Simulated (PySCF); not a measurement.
Gas-phase reaction: AlF2 + 2 AlCl3 + F → 3 AlCl2F

Computed with PySCF and rigid-rotor harmonic-oscillator thermochemistry at 1 bar. The comparison is the NASA 1993 polynomial table, which mixes measured and estimated data. After a fit of one offset per element over all species, the range-separated, M06-2X, PBE0/def2-QZVP and CCSD(T)/def2-TZVPP enthalpies, where run, lie to one side of the table for AlF2 (+60 kJ/mol): a fault of the table's entry, another state or a shared error of the levels is possible; this was not checked at source. † marks an energy on the PBE0/def2-TZVP geometry and frequencies; other levels use their own. CCSD(T) freezes the core. 6-31G* has spherical d functions here. Open shells (unrestricted): AlF2 (multiplicity 2), F (multiplicity 2, electronic degeneracy 6); the rest are closed-shell singlets. Spin-orbit splitting is ignored; it lowers the true energy and changes the entropy of F. B3LYP is the form with VWN-RPA correlation. For this reaction the table lies outside the span of B3LYP, CCSD(T), M06-2X, MP2, PBE0, r2SCAN, ωB97M-V, ωB97X-V in their largest bases here; which side is off was not settled. CCSD(T) isn't extrapolated to the basis-set limit; its ΔH°(298 K) is -617.9 kJ in def2-SVP and -638.7 kJ in def2-TZVPP. The harmonic model lacks anharmonicity and excited electronic states, which grow with temperature; levels with a mode under 35 cm⁻¹ are left out. The table's entry may be an old estimate for AlF2, AlCl3, AlCl2F (not checked at source).

log10 K (1 bar standard state):

| T (K) | table | B3LYP/6-31G* | BLYP/def2-TZVP† | CCSD(T)/def2-SVP† |
|---|---|---|---|---|
| 600 | 45.0 | 49.5 | 48.8 | 47.5 |
| 1000 | 24.5 | 27.2 | 26.8 | 26.0 |
| 1400 | 15.7 | 17.6 | 17.3 | 16.7 |
| 2000 | 9.2 | 10.5 | 10.3 | 9.9 |
| 2500 | 6.1 | 7.1 | 7.0 | 6.7 |
Ten kJ in ΔG° is worth 0.87 decades in K at 600 K and 0.21 at 2500 K.
